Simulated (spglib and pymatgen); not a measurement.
The cell below is in an arbitrary setting: basis, origin, orientation and order of atoms are not standard.

```xyz
7
Lattice="0.5269 -3.7895 -1.2396 1.5255 2.6805 -7.5458 3.5612 -4.2195 1.3645" Properties=species:S:1:pos:R:3 pbc="T T T"
As     1.8731    -2.9850    -4.2697
Hg     2.3724     0.2500    -7.4227
Pd     4.2239    -5.7772    -1.2591
Pd     2.4433    -3.6674    -1.9414
Pd     4.3372    -2.7327    -3.9938
Pd     4.1530    -1.8598    -6.7405
Pd     2.5566    -0.6229    -4.6761
```

Problem. Reduce this cell to its standard setting and name the space group.

Solution. Tetragonal, point group 4/mmm, Pearson symbol tP7; the primitive cell holds 7 atoms. Sites, in one of the equivalent choices of origin:

Space group P4/mmm (No. 123); a = b = 4.0217 Å, c = 7.0906 Å, α = β = γ = 90.00°

```tsv
atom	site	symmetry	x	y	z
Hg	1c	4/mmm	0.5000	0.5000	0.0000
As	1b	4/mmm	0.0000	0.0000	0.5000
Pd	1a	4/mmm	0.0000	0.0000	0.0000
Pd	4i	2mm.	0.0000	0.5000	0.2923
```

Structure: Materials Project mp-1077915, relaxed with DFT. (spglib and pymatgen; tolerance 0.01 Å.)
